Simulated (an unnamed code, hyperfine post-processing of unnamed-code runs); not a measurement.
# NaNiH4SO6F: isotropic lines and sites in a paramagnetic 23Na spectrum

Calculated values: DFT, PBEsol+U, plane-wave PAW, default files (PAW set soft_2), collinear spin, scalar-relativistic (unnamed code), contact and point-dipole shifts scaled to 320 K with Θ = 0 K (a pure Curie law); spin-only moments, above the ordering temperature.

```cif
data_structure
_symmetry_space_group_name_H-M 'P 1'
_symmetry_Int_Tables_number 1
_cell_length_a 5.7589
_cell_length_b 7.3032
_cell_length_c 7.2705
_cell_angle_alpha 90.000
_cell_angle_beta 112.852
_cell_angle_gamma 90.000
_cell_volume 281.78
loop_
_atom_site_label
_atom_site_type_symbol
_atom_site_fract_x
_atom_site_fract_y
_atom_site_fract_z
_atom_site_occupancy
Ni1 Ni 0.50000 0.50000 0.50000 1
Ni2 Ni 0.50000 0.00000 0.50000 1
S3 S 0.34897 0.25000 0.80045 1
S4 S 0.65103 0.75000 0.19955 1
Na5 Na 0.86963 0.25000 0.29911 1
Na6 Na 0.13037 0.75000 0.70089 1
F7 F 0.62568 0.25000 0.47798 1
F8 F 0.37432 0.75000 0.52202 1
O9 O 0.17517 0.04142 0.24541 1
O10 O 0.82483 0.54142 0.75459 1
O11 O 0.82483 0.95858 0.75459 1
O12 O 0.17517 0.45858 0.24541 1
O13 O 0.60501 0.25000 0.95393 1
O14 O 0.39499 0.75000 0.04607 1
O15 O 0.15720 0.25000 0.89706 1
O16 O 0.84280 0.75000 0.10294 1
O17 O 0.70213 0.58282 0.32927 1
O18 O 0.29787 0.08282 0.67073 1
O19 O 0.29787 0.41718 0.67073 1
O20 O 0.70213 0.91718 0.32927 1
H21 H 0.07947 0.57545 0.20175 1
H22 H 0.92053 0.07545 0.79825 1
H23 H 0.92053 0.42455 0.79825 1
H24 H 0.07947 0.92455 0.20175 1
H25 H 0.21196 0.08523 0.13111 1
H26 H 0.78804 0.58523 0.86889 1
H27 H 0.78804 0.91477 0.86889 1
H28 H 0.21196 0.41477 0.13111 1
```

23Na MAS at 7.05 T (79.4 MHz), 20 kHz, 320 K; contact and dipolar shift alone, no orbital or quadrupolar part; lines under 1.5 % of the strongest are left out. NMR lines, with heights relative to the strongest:

```csv
position (ppm),intensity
-204.3,11
47.4,100
299.2,8.4
550.9,2.1
```

**Question.** Which lines are isotropic ones rather than spinning sidebands, and which Na atoms give them?

Sidebands are spaced by 252 ppm (the spinning rate over the resonance of 79.4 MHz). An isotropic line need not be the tallest: it is the area-weighted centre of its own family of sidebands, and the one that stays put when the rate is changed. Isotropic shifts: 47 ppm for atom 5 and the 1 atom equivalent to it (4 Ni through links of 95° (2) and 112 to 113° (4)), reduced anisotropy 282 ppm.

Wall times in the study that this comes from, which may hold more runs than are used here (unnamed code, NaNiH4SO6F, 28 atoms), all on 4 threads of Intel Xeon Platinum 8488C (Sapphire Rapids), shared host:

| run | level | k-mesh | cutoff | runs | wall time |
| --- | --- | --- | --- | --- | --- |
| relaxation of atoms and fields at the nuclei | PBEsol+U, spin-polarised | 4×3×3 | 420 eV | 1 | 75 s |
| SCF and fields at the nuclei | PBEsol+U, spin-polarised | 4×3×4 | 420 eV | 3 | 30 to 41 s each |
| SCF and fields at the nuclei | r2SCAN+U, spin-polarised | 4×3×4 | 500 eV | 1 | 57 s |
| SCF and fields at the nuclei (altered settings) | PBEsol+U, spin-polarised | 3×2×3 | 420 eV | 1 | 17 s |

[Logs are printed without paths, hosts, clocks, repeated set-up lines and the standing remarks that a program may print on its own settings, such as how far it seeks lower states.]

[Hosts, paths, dates, database ids (printed as entryN), source tags and the programs' standing remarks are cut or masked in the printed files.]
